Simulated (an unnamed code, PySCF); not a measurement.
CH3BrOSn, neutral, multiplicity 1. Atoms are numbered in the order given.

```xyz
7

Sn     0.3898    -0.1878     0.9132
Br    -1.2143     0.9483    -0.7314
O      1.4001    -1.3034    -0.3779
C      1.3160    -1.4667    -1.7618
H      0.5318    -0.8397    -2.2239
H      2.2818    -1.2102    -2.2333
H      1.0991    -2.5220    -2.0073
```

The structure is a stationary point at PBE0-D3(BJ)/def2-SVP. The structure was generated by enumeration; whether it is a known compound was not checked. The def2 effective core potentials stand for the cores of Sn; spin–orbit coupling is left out. One conformer was computed; it need not be the lowest.

Vertical ionisation energy (IE) and electron affinity (EA) in eV. Rows of orbital energies are one-electron estimates. Where ΔSCF, EOM or ADC give a negative EA the extra electron is unbound and the value depends on the basis.

```tsv
level	IE	EA
−ε(HOMO), −ε(LUMO), B3LYP/def2-TZVP (PySCF)	7.56	2.84
−ε(HOMO), −ε(LUMO), PBE/def2-TZVP (PySCF)	[?]	[?]
ΔSCF, CAM-B3LYP/def2-SVPD (unnamed code), final states of multiplicity 2 and 2	9.97	0.99
ΔSCF, PBE/def2-SVPD (unnamed code), final states of multiplicity 2 and 2	9.40	0.80
```

**Question.** Complete the blanks. (An estimate is asked for; the answer gives what the named calculation found.)

**Answer.** 
- −ε(HOMO), −ε(LUMO), PBE/def2-TZVP (PySCF), IE: 6.56
- −ε(HOMO), −ε(LUMO), PBE/def2-TZVP (PySCF), EA: 3.24

**Question.** What vertical singlet–triplet gap does ΔSCF give with CAM-B3LYP/def2-SVPD (unnamed code) and with PBE/def2-SVPD (unnamed code)? (Estimate from the structure and the level; the computed values follow.)

**Answer.** 3.30 and 3.15 eV (triplet above singlet where positive).
